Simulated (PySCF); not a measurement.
Isomers of C3H4O2. Gas-phase values, no solvent. One relaxed conformer stands for each flexible species; it need not be the lowest. Strings in code marks are SMILES.

Level of theory: PBE-D3(BJ)/def2-TZVP // B3LYP-D3(BJ)/def2-TZVP (PySCF 2.14.0). All candidates: neutral, multiplicity 1. Delta-SCF ions had no search for a lower state. 

- HOMO–LUMO gap = 4.59 eV
- LUMO = -0.19 eV
- vertical ionisation energy (Delta-SCF) = 8.22 eV

Q: Which member has these values?
A) `O/C=C1\CO1` (H–O–C–C torsion 180°)
B) `OC1=COC1` (H–O–C–C torsion 0°)
C) `O=C/C=C/O` (O–C–C–C torsion 0°, C–C–O–H torsion 0°)
D) `O=C[C@@H]1CO1` (O–C–C–O torsion 155°)

A: A, `O/C=C1\CO1` (H–O–C–C torsion 180°). The others give `O=C/C=C/O` (O–C–C–C torsion 0°, C–C–O–H torsion 0°): 3.14 eV, -2.49 eV, 9.29 eV; `OC1=COC1` (H–O–C–C torsion 0°): 4.32 eV, -0.25 eV, 8.08 eV; `O=C[C@@H]1CO1` (O–C–C–O torsion 155°): 3.71 eV, -2.41 eV, 9.67 eV
